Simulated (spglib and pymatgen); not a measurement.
```
CELL_PARAMETERS angstrom
      3.33196     0.00000     0.00000
      0.00000     3.33196     0.00000
      0.00000     0.00000     4.22862
ATOMIC_POSITIONS crystal
  Mg 0.00000 0.00000 0.00000
  Sn 0.50000 0.50000 0.50000
```

Q: Give the reciprocal lattice vectors (with 2π) and the volume of the Brillouin zone.

A: rows in 1/Å:
```
1.8857  0.0000  0.0000
0.0000  1.8857  0.0000
0.0000  0.0000  1.4859
```

Zone volume 5.284 Å⁻³.

Q: How many irreducible k-points remain of a Γ-centred 10×10×8 mesh, with time reversal?

A: 105 of 800.

Structure: Materials Project mp-1094801, relaxed with DFT. Analysis: spglib and pymatgen, 0.01 Å.
